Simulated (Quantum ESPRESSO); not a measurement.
Input and output of a relaxation of the atoms for ZnTe (P1, 2 atoms in the cell) (Quantum ESPRESSO).

Computed with LDA (PZ), GBRV 1.5 ultrasoft (LDA) pseudopotentials (plane waves; Quantum ESPRESSO).

Input as run:

```fortran
&control
   calculation = 'relax'
   prefix = 'scf'
   outdir = './out'
   pseudo_dir = './'
   verbosity = 'high'
   forc_conv_thr = 3.9e-03
/
&system
   ibrav = 0
   nat = 2
   ntyp = 2
   ecutwfc = 50
   ecutrho = 250
   occupations = 'smearing'
   smearing = 'gauss'
   degauss = 0.00147
/
&electrons
   conv_thr = 1.0e-11
/
&ions
/
ATOMIC_SPECIES
Zn    65.3800  zn_lda_v1.uspp.F.UPF
Te   127.6000  te_lda_v1.uspp.F.UPF
ATOMIC_POSITIONS alat
Zn    0.7106670638    0.6971337471    0.7014930605
Te    0.3499931079    0.3635264246    0.3591671113
K_POINTS automatic
6 6 6  0 0 0
CELL_PARAMETERS angstrom
   0.0000000000     3.0424760000     3.0424760000
   3.0424760000     0.0000000000     3.0424760000
   3.0424760000     3.0424760000     0.0000000000
```

Log, with long lists cut:

```
     Self-consistent Calculation

     iteration #  1     ecut=    50.00 Ry     beta= 0.70

---- Real-time Memory Report at c_bands before calling an iterative solver
           122 MiB given to the printing process from OS
            91 MiB allocation reported by mallinfo(arena+hblkhd)
------------------

     Threshold (ethr) on eigenvalues was too large:
     Diagonalizing with lowered threshold

---- Real-time Memory Report at c_bands before calling an iterative solver
           186 MiB given to the printing process from OS
            97 MiB allocation reported by mallinfo(arena+hblkhd)
------------------

   [... lines left out ...]

---- Real-time Memory Report at c_bands before calling an iterative solver
           194 MiB given to the printing process from OS
           105 MiB allocation reported by mallinfo(arena+hblkhd)
------------------

     total energy              =    -487.83610681 Ry
     estimated scf accuracy    <          4.2E-11 Ry

     iteration # 10     ecut=    50.00 Ry     beta= 0.70

---- Real-time Memory Report at c_bands before calling an iterative solver
           194 MiB given to the printing process from OS
           106 MiB allocation reported by mallinfo(arena+hblkhd)
------------------
     End of self-consistent calculation

     the Fermi energy is     6.5035 ev

!    total energy              =    -487.83610681 Ry
     estimated scf accuracy    <          2.5E-12 Ry
     smearing contrib. (-TS)   =      -0.00000000 Ry
     internal energy E=F+TS    =    -487.83610681 Ry

     convergence has been achieved in  10 iterations

     Forces acting on atoms (cartesian axes, Ry/au):

     atom    1 type  1   force =    -0.00349560    0.01621960    0.00808655
     atom    2 type  2   force =     0.00349560   -0.01621960   -0.00808655

     Total force =     0.026103     Total SCF correction =     0.000000

     BFGS Geometry Optimization
     Energy error            =      6.8E-04 Ry
     Gradient error          =      1.6E-02 Ry/Bohr

     number of scf cycles    =   1
     number of bfgs steps    =   0

   [... lines left out ...]
     the Fermi energy is     6.3769 ev
!    total energy              =    -487.83795702 Ry
     Total force =     0.001221     Total SCF correction =     0.000000
     the Fermi energy is     6.3756 ev
!    total energy              =    -487.83795880 Ry
     Total force =     0.000862     Total SCF correction =     0.000001
     bfgs converged in   6 scf cycles and   5 bfgs steps
   [... lines left out ...]
     (criteria: energy <  1.0E-04 Ry, force <  3.9E-03 Ry/Bohr)

     End of BFGS Geometry Optimization

     Final energy             =    -487.8379588015 Ry

     File ./out/scf.bfgs deleted, as requested
Begin final coordinates

ATOMIC_POSITIONS (alat)
Zn               0.7074041179        0.7072709080        0.7070095673
Te               0.3532560538        0.3533892637        0.3536506045
End final coordinates

   JOB DONE.
```

The run converged. 

Summary of the result:
- Free energy E − TS = -6637.3736 eV
- Top of the valence band (on the code's own zero) = 5.82 eV
- Gap on the k-point mesh = 1.08 eV
- Largest force (vector length) = 0.016 eV/Å
- Relaxation steps = 5

The starting cell comes from a database of computed structures (which also holds hypothetical and non-ambient phases and stackings), without a prior relaxation at this level. Its lattice was rescaled by a random factor within 2.5 % of one. For this run, on top of that: atoms moved at random. Spin-orbit coupling is off.

Cost on one core of a shared machine: roughly 5 min.
